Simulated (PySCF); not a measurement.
B(CF3)(H)(Me) (C2H4BF3), SMILES FC(F)(BC)F. The structure is a stationary point at r2SCAN-D4/def2-SVP. This is a generated structure with no PubChem entry under its InChIKey; it may be hypothetical.

Computed equilibrium geometry at r2SCAN-D4/def2-SVP (PySCF confirms it by a frequency run) as a Z-matrix:
```
B
H 1 1.2059
C 1 1.5426 2 124.14
H 3 1.0990 1 115.20 2 26.90
H 3 1.1000 4 111.44 1 -132.97
H 3 1.1133 4 105.76 5 -114.18
C 1 1.6010 2 115.44 3 -178.95
F 7 1.3486 1 113.69 2 42.98
F 7 1.3502 8 106.58 1 -127.63
F 7 1.3605 8 107.47 9 -114.19
```
